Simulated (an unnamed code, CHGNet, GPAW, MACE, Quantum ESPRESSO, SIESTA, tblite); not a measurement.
# RbB5H5 (P2_1/c) (88 atoms) in GPAW

How do the settings of GPAW change the result for RbB5H5 (P2_1/c) (88 atoms)? A plane-wave run serves as the yardstick.

Calculated with GPAW 26.7.0; the method is named at each step.

## (1) The structure

The cell holds 88 atoms: 8 Rb, 40 B and 40 H. Its edges and angles: a = 7.042 Å, b = 11.369 Å, c = 14.504 Å, α = 90.0°, β = 114.8°, γ = 90.0°. It derives from RbB5H5 (P2_1/c), repeated 1×1×1. RbB5H5, space group P2_1/c, structure from the Crystallography Open Database, 1 x 1 x 1 conventional cells; every coordinate displaced by a Gaussian of 0.02 Å; bonds to H set to neutron lengths (C-H 1.089, N-H 1.015, O-H 0.983, B-H 1.19 Å) where the listed ones are shorter. Then every atom was moved at random, 0.03 Å r.m.s. a Cartesian component (hydrogen 0.6 of that).

The yardstick, on the same geometry:

- method: Kohn-Sham DFT, PBE, SSSP efficiency 1.3.0 pseudopotentials, plane waves (Quantum ESPRESSO 7.5); sssp-pbe-1.3.0-efficiency, cutoffs 45/360 Ry, Γ point
- r.m.s. force component: 2.032 eV/Å
- longest force: 13.59 eV/Å
- pressure: 2.092 GPa
- gap (highest filled to lowest empty level): 3.181 eV
- time: 2.6 min on 2 MPI ranks of Arm Neoverse N1, shared host
- CPU time: 5.2 min

## (2) PBE, LCAO dzp, h 0.2 Å

Method: Kohn-Sham DFT, PBE, PAW, atomic orbitals (dzp).

Input file run.py:

```python
import numpy as np
from ase.io import read
from gpaw import GPAW, FermiDirac

atoms = read("structure.xyz")
atoms.calc = GPAW(
    mode="lcao",
    basis="dzp",
    h=0.2,
    xc="PBE",
    kpts={"size": (1, 1, 1), "gamma": True},
    occupations=FermiDirac(0.05),
    maxiter=200,
    symmetry={"point_group": False},
    txt="gpaw.txt",
)
energy = atoms.get_potential_energy(force_consistent=True)
forces = atoms.get_forces()
print(f"energy {energy:.6f} eV")
print("forces (eV/A)")
for i, (a, f) in enumerate(zip(atoms, forces)):
    print(f"{i:4d} {a.symbol:2s} {f[0]:10.5f} {f[1]:10.5f} {f[2]:10.5f}")
print(f"Fermi level {atoms.calc.get_fermi_level():.4f} eV")
for k in range(len(atoms.calc.get_ibz_k_points())):
    for s in range(atoms.calc.get_number_of_spins()):
        e = atoms.calc.get_eigenvalues(kpt=k, spin=s)
        n = np.searchsorted(e, atoms.calc.get_fermi_level())
        print(f"k {k} spin {s} levels about the Fermi level:", np.round(e[max(n - 6, 0):n], 4).tolist(), "|", np.round(e[n:n + 6], 4).tolist())
```

Input file structure.xyz:

```xyz
88
Lattice="7.04230 0.00000 0.00000 0.00000 11.36880 0.00000 -6.08516 0.00000 13.16563" Properties=species:S:1:pos:R:3 pbc="T T T"
Rb -1.28826 0.39302 4.34439
Rb 5.29944 6.13233 2.22170
Rb 2.23583 11.02603 8.79332
Rb -4.27387 5.31707 10.90878
Rb 1.91693 9.79831 0.74702
Rb 2.07625 4.13131 5.81552
Rb -0.98342 1.57958 12.43639
Rb -1.10359 7.24374 7.32233
B -1.31455 0.94645 8.08896
B -0.75466 6.63813 11.67159
B 2.30105 10.45395 5.14631
B 1.73870 4.78513 1.47179
B -0.69211 2.36346 9.47570
B -1.40866 7.97919 10.26142
B 1.68995 9.01250 3.65491
B 2.33697 3.30366 2.97464
B -2.39133 1.77080 9.05940
B 0.34884 7.41018 10.78384
B 3.40826 9.57207 4.14494
B 0.57854 3.92212 2.46645
B -0.56579 2.12506 6.81743
B -1.49936 7.74772 12.89244
B 1.47969 9.24511 6.38309
B 2.52154 3.58299 0.23303
B -0.25816 3.49147 8.16230
B -1.86422 9.18031 11.58273
B 1.24075 7.78717 5.02124
B 2.80889 2.18542 1.55183
B -2.39953 1.89404 6.97541
B 0.25176 7.63222 12.73722
B 3.35672 9.42985 6.11254
B 0.71053 3.74454 0.47317
B 0.35121 1.81787 8.32213
B -2.38786 7.40325 11.51242
B 0.59730 9.58617 4.88656
B 3.40875 3.88506 1.68546
B -1.45423 3.61619 9.07375
B -0.65849 9.25670 10.66561
B 2.37691 7.73090 4.15270
B 1.61220 2.05025 2.53228
B -3.24331 3.04968 7.90188
B 1.12388 8.68849 11.82958
B 4.10114 8.29024 5.16962
B -0.17780 2.55207 1.25850
B -1.77128 3.68281 7.07034
B -0.31909 9.36050 12.59477
B 2.71792 7.62108 6.08055
B 1.31879 2.04900 0.52860
H -0.51682 2.03899 10.65468
H -1.54694 7.70998 9.08771
H 1.51382 9.31650 2.49252
H 2.55068 3.66576 4.06212
H 4.05771 1.23954 6.16481
H -0.09629 6.94736 0.42880
H -3.13050 10.14086 6.96014
H 0.98522 4.43054 12.73630
[... 28 atom lines left out ...]
H 2.76150 3.52456 7.80669
H -4.81210 9.19861 11.91924
H -1.79333 7.84220 5.34801
H 5.80989 2.12119 1.27377
```

Launch:

```sh
$ OMP_NUM_THREADS=1 python run.py > output.txt
```

Output:

```text
energy -397.459896 eV
forces (eV/A)
   0 Rb   -0.78176    1.76832   -0.82745
   1 Rb    0.70554    1.55326    0.92325
   2 Rb    1.14430   -2.54107    0.89116
   3 Rb   -1.26964   -2.66599   -1.09602
   4 Rb    1.21841    1.32582   -1.73487
   5 Rb   -1.30857    1.21472    1.64710
   6 Rb   -1.32493   -1.16819    1.18397
   7 Rb    1.15469   -1.11969   -1.55608
   8 B     2.86297    0.25560   -0.13340
   9 B    -3.53192   -2.41058    0.02335
  10 B    -2.76633   -1.86098   -0.46914
  11 B     1.97289   -2.57882    0.73037
  12 B     1.71875   -4.77405    1.59506
  13 B    -1.46499   -3.97902   -0.14121
  14 B    -2.42794    4.52430    0.47119
  15 B     2.08438    4.70171   -1.75311
  16 B    -1.55523    2.82562   -2.50334
  17 B     1.49232    3.32319    0.97030
  18 B    -0.33520   -2.35007    2.56892
  19 B     1.26311   -3.19501   -3.55491
  20 B    -1.06045    1.24576    1.94960
  21 B     0.33711    2.27705   -0.33897
  22 B     1.51732   -1.43540   -3.37623
  23 B    -1.23203   -1.33969    1.85265
[...]
80 H    -0.04158    0.36352   -0.35711
  81 H    -0.09416    0.15785   -0.01866
  82 H     0.08838   -1.83151    1.57648
  83 H     0.22663   -0.66996   -0.56221
  84 H    -1.20292    0.17052    1.14209
  85 H    -0.66399   -0.76350   -1.25361
  86 H    -1.06390    0.68535   -1.54882
  87 H    -1.19505   -0.27156    0.90450
Fermi level 2.7068 eV
k 0 spin 0 levels about the Fermi level: [0.8083, 1.0202, 1.2214, 1.2302, 1.3526, 1.3819] | [4.6257, 4.7019, 4.7592, 4.81, 4.8512, 4.9287]
```

gpaw.txt:

```text
Input parameters:
  mode=LCAO(),
  basis={'default': 'dzp'},
  h=0.2,
  kpts=MonkhorstPack(size=(1, 1, 1), gamma=True),
  maxiter=200,
  occupations=Occupations(name='fermi-dirac', width=0.05, fixmagmom=False),
  symmetry=Symmetry(point_group=False),
  xc=XC(name='PBE')
Unit cell  # Å
| periodic |         x |         y |         z |   lengths |     angles |
|----------|-----------|-----------|-----------|-----------|------------|
|      yes |  7.042300 |  0.000000 |  0.000000 |  7.042300 |  90.000000 |
|      yes |  0.000000 | 11.368800 |  0.000000 | 11.368800 | 114.806401 |
|      yes | -6.085160 |  0.000000 | 13.165630 | 14.503896 |  90.000000 |
Number of symmetries: 1
Symmetry operations  # r_c * U_cc + t_c -> r_c
|   | kind |            matrix            |
|---|------|------------------------------|
| 0 |  E   |  1, 0, 0,  0, 1, 0,  0, 0, 1 |
BZ-sampling:
  Number of BZ points: 1
  Number of IBZ points: 1
  Monkhorst-Pack size: [1, 1, 1]
  Monkhorst-Pack shift: [0, 0, 0]
[... lines left out ...]
eigensolver:
density mixing:
  MSR1-Mixer
occupation numbers:
  Fermi-Dirac:
    width: 0.0500  # eV
FastPoissonSolver using
    Stencil: 8*3+1=25 point O(h^6) finite-difference Laplacian
xc functional:
  name: PBE with 2 nearest neighbor stencil
interpolation: tri-quintic # 5. degree polynomial
convergence criteria:
- Maximum [total energy] change in last 3 cyles: 0.0005 eV / valence electron
- Maximum integral of absolute [dens]ity change: 0.0001 electrons / valence electron
- Maximum integral of absolute [eigenst]ate change: 4e-08 eV^2 / valence electron
maximum number of iterations: 200
SCF iterations
|iter     |      energy | eigst |  dens |
|---------|-------------|-------|-------|
|iter:   1| -423.758215 |      c|       |
|iter:   2| -419.219210 |      c| -0.79 |
|iter:   3| -397.950211 |      c| -0.82 |
|iter:   4| -397.745282 |      c| -1.58 |
|iter:   5| -397.457161 |      c| -1.93 |
|iter:   6| -397.460439 |      c| -2.34 |
|iter:   7| -397.459930c|      c| -2.77 |
|iter:   8| -397.459927c|      c| -3.20 |
|iter:   9| -397.459897c|      c| -3.61 |
|iter:  10| -397.459896c|      c| -4.23c|
Converged in 10 steps
Energy contributions relative to reference atoms: (reference = -676106.008565)
Energy contributions:
  Kinetic:         427.078554
  Coulomb:        -388.044202
  Zero:              1.200054
  External:          0.000000
  Xc:             -437.694302
  Entropy:          -0.000000
  Spinorbit:         0.000000
  ----------------------------
  Free energy:    -397.459896
  Extrapolated:   -397.459896
dipole moment: (-1.836588, 2.411705, -0.536694)  # |e|*Ang
Fermi level: 2.707
Eigenvalues  # (at kpt = [0.000, 0.000, 0.000])
| band index |      eig [eV] | occ [0-2] |
|------------|---------------|-----------|
|          0 |       -25.257 |     2.000 |
|        ... |               |           |
|        108 |         0.697 |     2.000 |
|        109 |         0.794 |     2.000 |
[...]
|        123 |         5.130 |     0.000 |
|        ... |               |           |
|        143 |         7.598 |     0.000 |
Gap: 3.244 eV
Transition (v -> c):
  (s=0, k=0, n=115, [0.00, 0.00, 0.00]) -> (s=0, k=0, n=116, [0.00, 0.00, 0.00])
No difference between direct/indirect transitions
```

Banners, paths, timers and routine set-up lines are dropped from the logs unmarked, and long logs keep their key lines alone; longer cuts are marked.

Against the reference:

| Item | Value |
| --- | --- |
| r.m.s. force component | 2.192 eV/Å |
| r.m.s. difference of force components | 244.7 meV/Å |
| longest difference of force vectors | 1113 meV/Å |
| force difference over r.m.s. force | 12.05 % |
| slope of forces against the reference's | 1.075 |
| correlation of force components | 0.9962 |
| gap (highest filled to lowest empty level) | 3.244 eV |
| gap difference | 0.0626 eV |

Length of the force difference by element (eV/Å):

| element | atoms | mean | most |
| --- | --- | --- | --- |
| B | 40 | 0.38 | 1.1 |
| H | 40 | 0.40 | 0.67 |
| Rb | 8 | 0.21 | 0.29 |

Levels nearest the highest filled one (eV from it): -0.57, -0.36, -0.16, -0.15, -0.03, 0.00, 3.24, 3.32, 3.38, 3.43, 3.47, 3.55.

The surroundings of B39, which bears the longest force, nearest first, numbered as they follow in the input and with coordinates relative to it.

| atom | x | y | z | distance (Å) | Fx | Fy | Fz (eV/Å) |
| --- | --- | --- | --- | --- | --- | --- | --- |
| B39 | 0.00 | 0.00 | 0.00 | 0.00 | 13.29 | -5.23 | -3.45 |
| H67 | 0.63 | -0.88 | -0.79 | 1.34 | -1.50 | 1.04 | 1.08 |
| B27 | -1.14 | 0.06 | 0.87 | 1.43 | -5.91 | 3.70 | 4.23 |
| B15 | -0.69 | 1.28 | -0.50 | 1.54 | -2.43 | 4.52 | 0.47 |
| B47 | 0.34 | -0.11 | 1.93 | 1.96 | -0.17 | 3.97 | -3.45 |
| B43 | 1.72 | 0.56 | 1.02 | 2.08 | -0.41 | -1.70 | -0.34 |
| B19 | 1.03 | 1.84 | -0.01 | 2.11 | -0.34 | -2.35 | 2.57 |
| H75 | -1.96 | -0.75 | 0.78 | 2.23 | -1.45 | -1.21 | -0.05 |
| H51 | -0.86 | 1.59 | -1.66 | 2.45 | -0.91 | -1.20 | 2.94 |

Atoms are counted from 1 here, from 0 in the log.

Forces lie 12 % from the reference's.

## (3) PBE, LCAO szp(dzp), h 0.2 Å

Method: Kohn-Sham DFT, PBE, PAW, atomic orbitals (szp(dzp)).

Changes to run.py since step 2:

```diff
@@ -7,3 +7,3 @@
     mode="lcao",
-    basis="dzp",
+    basis="szp(dzp)",
     h=0.2,
```

structure.xyz is that of step 2.

Output:

```text
energy -378.025521 eV
forces (eV/A)
   0 Rb   -0.76492    1.76495   -0.62566
   1 Rb    0.70148    1.56073    0.72871
   2 Rb    1.15124   -2.57832    0.69599
   3 Rb   -1.28431   -2.70373   -0.91220
   4 Rb    1.17468    1.18056   -1.66843
   5 Rb   -1.27915    1.07299    1.57385
   6 Rb   -1.29427   -1.01948    1.11819
   7 Rb    1.12734   -0.97649   -1.47918
   8 B     2.81479    0.37841   -0.16298
   9 B    -3.48215   -2.45259    0.06355
  10 B    -2.63397   -2.06294   -0.44251
  11 B     1.82910   -2.81652    0.77466
[...]
83 H     0.17636   -1.05941   -0.89689
  84 H    -1.70433    0.36442    1.09126
  85 H    -0.25275   -0.61319   -1.21833
  86 H    -0.67852    0.56591   -1.50293
  87 H    -1.71269   -0.45416    0.89237
Fermi level 2.0395 eV
k 0 spin 0 levels about the Fermi level: [0.2601, 0.4731, 0.639, 0.6674, 0.7781, 0.8176] | [4.1551, 4.1989, 4.2883, 4.3393, 4.357, 4.476]
```

gpaw.txt:

```text
Input parameters:
  mode=LCAO(),
  basis={'default': 'szp(dzp)'},
  h=0.2,
  kpts=MonkhorstPack(size=(1, 1, 1), gamma=True),
  maxiter=200,
  occupations=Occupations(name='fermi-dirac', width=0.05, fixmagmom=False),
  symmetry=Symmetry(point_group=False),
  xc=XC(name='PBE')
[... lines left out ...]
  Fermi-Dirac:
[... lines left out ...]
convergence criteria:
- Maximum [total energy] change in last 3 cyles: 0.0005 eV / valence electron
[... lines left out ...]
Converged in 10 steps
[... lines left out ...]
  Free energy:    -378.025521
[... lines left out ...]
Fermi level: 2.040
[... lines left out ...]
|          0 |       -25.223 |     2.000 |
|        ... |               |           |
|        108 |         0.156 |     2.000 |
|        109 |         0.247 |     2.000 |
[...]
|        123 |         4.728 |     0.000 |
|        ... |               |           |
|        143 |         7.732 |     0.000 |
Gap: 3.337 eV
Transition (v -> c):
  (s=0, k=0, n=115, [0.00, 0.00, 0.00]) -> (s=0, k=0, n=116, [0.00, 0.00, 0.00])
No difference between direct/indirect transitions
```

Against the reference:

* r.m.s. force component: 2.255 eV/Å
* r.m.s. difference of force components: 443.8 meV/Å
* longest difference of force vectors: 1645 meV/Å
* force difference over r.m.s. force: 21.85 %
* slope of forces against the reference's: 1.092
* correlation of force components: 0.984
* gap (highest filled to lowest empty level): 3.337 eV
* gap difference: 0.1563 eV

This is a coarse setting, run to see what it loses.

Against the first run (12 %), the force difference from the reference is 22 %, with 608 basis functions against 872: the smaller basis costs accuracy.

## (4) PBE, LCAO sz(dzp), h 0.2 Å

Method: Kohn-Sham DFT, PBE, PAW, atomic orbitals (sz(dzp)).

Changes to run.py since step 3:

```diff
@@ -7,3 +7,3 @@
     mode="lcao",
-    basis="szp(dzp)",
+    basis="sz(dzp)",
     h=0.2,
```

structure.xyz is that of step 3.

Output:

```text
energy -359.293751 eV
forces (eV/A)
   0 Rb   -0.88392    1.84458   -0.71247
   1 Rb    0.80913    1.61562    0.81425
   2 Rb    1.32509   -2.79626    0.80450
   3 Rb   -1.42268   -2.93668   -1.03185
   4 Rb    1.34519    1.31894   -1.88894
   5 Rb   -1.42276    1.24983    1.78951
   6 Rb   -1.44497   -1.14890    1.23230
   7 Rb    1.27168   -1.10957   -1.65212
   8 B     2.65419    0.01988   -0.15491
   9 B    -3.26733   -3.27006   -0.08966
  10 B    -2.44935   -1.95606   -0.49711
  11 B     1.57723   -2.78391    0.94904
[...]
83 H     0.13523   -1.42478   -1.14824
  84 H    -2.08331    0.57483    1.02134
  85 H    -0.05592   -0.49670   -1.21373
  86 H    -0.56814    0.48217   -1.47806
  87 H    -2.13070   -0.66086    0.92190
Fermi level 1.5566 eV
k 0 spin 0 levels about the Fermi level: [-0.1752, 0.0395, 0.1786, 0.2077, 0.3192, 0.37] | [3.854, 3.8986, 3.9763, 4.0454, 4.0952, 4.2417]
```

gpaw.txt:

```text
Input parameters:
  mode=LCAO(),
  basis={'default': 'sz(dzp)'},
  h=0.2,
  kpts=MonkhorstPack(size=(1, 1, 1), gamma=True),
  maxiter=200,
  occupations=Occupations(name='fermi-dirac', width=0.05, fixmagmom=False),
  symmetry=Symmetry(point_group=False),
  xc=XC(name='PBE')
[... lines left out ...]
  Fermi-Dirac:
[... lines left out ...]
convergence criteria:
- Maximum [total energy] change in last 3 cyles: 0.0005 eV / valence electron
[... lines left out ...]
Converged in 9 steps
[... lines left out ...]
  Free energy:    -359.293751
[... lines left out ...]
Fermi level: 1.557
[... lines left out ...]
|          0 |       -25.230 |     2.000 |
|        ... |               |           |
|        108 |        -0.290 |     2.000 |
|        109 |        -0.190 |     2.000 |
[...]
|        123 |         4.508 |     0.000 |
|        ... |               |           |
|        143 |         8.113 |     0.000 |
Gap: 3.484 eV
Transition (v -> c):
  (s=0, k=0, n=115, [0.00, 0.00, 0.00]) -> (s=0, k=0, n=116, [0.00, 0.00, 0.00])
No difference between direct/indirect transitions
```

Compared with the plane-wave run:

```
r.m.s. force component                           : 2.412 eV/Å
r.m.s. difference of force components            : 720.2 meV/Å
longest difference of force vectors              : 2778 meV/Å
force difference over r.m.s. force               : 35.45 %
slope of forces against the reference's          : 1.142
correlation of force components                  : 0.9619
gap (highest filled to lowest empty level) : 3.484 eV
gap difference                                   : 0.3028 eV
```

This is a coarse setting, run to see what it loses.

Against the first run (12 %), the force difference from the reference is 35 %, with 264 basis functions against 872: the smaller basis costs accuracy.

(Continued in part 2 of 2.)

[Also dropped from logs without a mark: logging warnings of Python, and SIESTA's first energy breakdown and zero terms.]

[Logs are printed without paths, hosts, clocks, repeated set-up lines and the standing remarks that a program may print on its own settings, such as how far it seeks lower states.]

[Hosts, paths, dates, database ids (printed as entryN), source tags and the programs' standing remarks are cut or masked in the printed files.]
